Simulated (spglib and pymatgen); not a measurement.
A powder of MnFeAs is tetragonal.

Simulated powder pattern, Cu Kα, λ = 1.54184 Å (kinematic, ideal powder, no thermal factors, no anomalous dispersion; the 18 strongest lines at most, above 1 %, up to 2θ = 90°):

| 2θ (°) | I/Imax (%) |
|---|---|
| 14.96 | 19 |
| 28.36 | 9.4 |
| 30.19 | 8.0 |
| 34.13 | 23 |
| 37.45 | 45 |
| 38.90 | 10 |
| 45.99 | 11 |
| 46.20 | 100 |
| 49.04 | 53 |
| 52.51 | 10 |
| 69.49 | 12 |
| 71.87 | 16 |
| 74.68 | 7.3 |
| 83.52 | 8.7 |
| 83.98 | 7.1 |
| 86.22 | 6.9 |
| 89.66 | 5.7 |
| 89.82 | 27 |

**Question.** What lattice and cell parameters give these lines?

**Answer.** Centring P, a = b = 3.715 Å, c = 5.920 Å, α = β = γ = 90.00°. Lines: 14.96° (001), 28.36° (101), 30.19° (002), 34.13° (110), 37.45° (111), 38.90° (102), 45.99° (003), 46.20° (112), 49.04° (200), 52.51° (103), 69.49° (203), 71.87° (220), 74.68° (213), 83.52° (204), 83.98° (311), 86.22° (105), 89.66° (223), 89.82° (312). The structure behind the pattern has space group P4/nmm, origin choice 1 (No. 129); the lines alone need not fix it.

Structure: Materials Project mp-505803, relaxed with DFT. By spglib and pymatgen, symprec 0.01 Å.
